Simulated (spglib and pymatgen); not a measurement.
**Pr₃(GaNi₃)₂ structure problem**

```
CELL_PARAMETERS angstrom
     -4.51928     4.51928     4.51928
      4.51928    -4.51928     4.51928
      4.51928     4.51928    -4.51928
ATOMIC_POSITIONS crystal
  Pr 0.70854 0.70854 0.00000
  Pr 0.29146 0.29146 0.00000
  Pr 0.00000 0.70854 0.70854
  Pr 0.00000 0.29146 0.29146
  Pr 0.70854 0.00000 0.70854
  Pr 0.29146 0.00000 0.29146
  Ga 0.00000 0.00000 0.50000
  Ga 0.00000 0.50000 0.00000
  Ga 0.50000 0.50000 0.50000
  Ga 0.50000 0.00000 0.00000
  Ni 0.33412 0.33412 0.66824
  Ni 0.66588 0.66588 0.33176
  Ni 0.33412 0.66588 0.00000
  Ni 0.66588 0.33412 0.00000
  Ni 0.66824 0.33412 0.33412
  Ni 0.33176 0.66588 0.66588
  Ni 0.00000 0.33412 0.66588
  Ni 0.00000 0.66588 0.33412
  Ni 0.33412 0.66824 0.33412
  Ni 0.66588 0.33176 0.66588
  Ni 0.66588 0.00000 0.33412
  Ni 0.33412 0.00000 0.66588
```

Q: Compute the reciprocal basis b1, b2, b3 (a_i·b_j = 2π δ_ij).

A: rows in 1/Å:
```
0.0000  0.6952  0.6952
0.6952  0.0000  0.6952
0.6952  0.6952  0.0000
```

Zone volume 0.6718 Å⁻³.

Q: How many irreducible k-points remain of a Γ-centred 5×5×5 mesh, with time reversal?

A: 10 of 125.

The structure is the DFT-relaxed one (GGA, GGA+U or r2SCAN) of Materials Project entry mp-1191719. Analysis: spglib and pymatgen, 0.01 Å.
